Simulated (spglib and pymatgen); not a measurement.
Film: Li2Sm2Ge3, Cmcm (No. 63), a = 4.3795 Å, b = 18.5218 Å, c = 6.8666 Å, α = β = γ = 90.00°.

Substrate: SrTiO3, Pm-3m (No. 221), a = b = c = 3.9127 Å, α = β = γ = 90.00°; face (110).

**Question.** Find a small coincidence cell for low-index faces of Li2Sm2Ge3 on SrTiO3 (110), and its misfit.

**Answer.** One answer among several that fit: lattice matching after Zur and McGill, cells up to 250 Å², about 3 % in length and 1 % in angle, strain as put on the film; geometry alone, chemistry at the interface ignored.

```
film face  film meshes  substrate meshes  area (Å²)  side 1 (Å)  side 2 (Å)  angle (°)  strain 1 (%)  strain 2 (%)
---------  -----------  ----------------  ---------  ----------  ----------  ---------  ------------  ------------
(100)             none                 –          –           –           –          –             –             –
(010)             none                 –          –           –           –          –             –             –
(001)                6                11      238.2        9.58       25.05       82.7          +0.7          -2.9
(110)                1                 3       65.0        6.78        9.58       90.0          -1.3          +0.7
```

SrTiO3: Structure: Materials Project mp-5229, relaxed with DFT.

Structure: Materials Project mp-1104144, relaxed with DFT. By spglib and pymatgen, symprec 0.01 Å.
